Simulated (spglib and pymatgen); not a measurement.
# BaSr4: one structure

Space group R-3m, hexagonal axes (No. 166); a = b = 4.3013 Å, c = 52.8982 Å, α = β = 90.00°, γ = 120.00°

```tsv
atom	site	symmetry	x	y	z
Ba	3a	-3m	0.0000	0.0000	0.0000
Sr	6c	3m	0.0000	0.0000	0.4010
Sr	6c	3m	0.0000	0.0000	0.1999
```

Problem. Compute the powder pattern for neutron radiation (λ = 1.5401 Å).

Solution. Simulated powder pattern, neutron, λ = 1.5401 Å (kinematic, ideal powder, no thermal factors, coherent scattering alone; the 30 strongest lines at most, above 1 %, up to 2θ = 90°):

| 2θ (°) | d (Å) | I/Imax (%) | hkl |
|---|---|---|---|
| 5.01 | 17.633 | 3.6 | (0003) |
| 25.23 | 3.527 | 33 | (0 0 0 15) |
| 25.32 | 3.514 | 100 | (0 1 -1 5) |
| 29.29 | 3.046 | 76 | (1 0 -1 10) |
| 41.84 | 2.157 | 39 | (0 1 -1 20) |
| 41.96 | 2.151 | 39 | (1 1 -2 0) |
| 49.49 | 1.840 | 29 | (1 0 -1 25) |
| 49.59 | 1.836 | 59 | (1 1 -2 15) |
| 49.64 | 1.834 | 29 | (2 0 -2 5) |
| 51.79 | 1.763 | 9.0 | (0 0 0 30) |
| 51.99 | 1.757 | 27 | (0 2 -2 10) |
| 60.75 | 1.523 | 21 | (2 0 -2 20) |
| 66.71 | 1.400 | 18 | (0 1 -1 35) |
| 66.84 | 1.398 | 18 | (0 2 -2 25) |
| 66.98 | 1.396 | 37 | (1 2 -3 5) |
| 68.77 | 1.364 | 35 | (1 1 -2 30) |
| 68.94 | 1.361 | 35 | (2 1 -3 10) |
| 76.33 | 1.246 | 15 | (1 0 -1 40) |
| 76.57 | 1.243 | 31 | (1 2 -3 20) |
| 76.66 | 1.242 | 16 | (3 0 -3 0) |
| 81.85 | 1.176 | 4.7 | (0 0 0 45) |
| 82.01 | 1.174 | 14 | (2 0 -2 35) |
| 82.14 | 1.172 | 29 | (2 1 -3 25) |
| 82.22 | 1.171 | 29 | (3 0 -3 15)+(0 3 -3 15) |

Coordinates from mp-1227650 of the Materials Project (computed, not measured). Worked out with spglib and pymatgen to 0.01 Å.
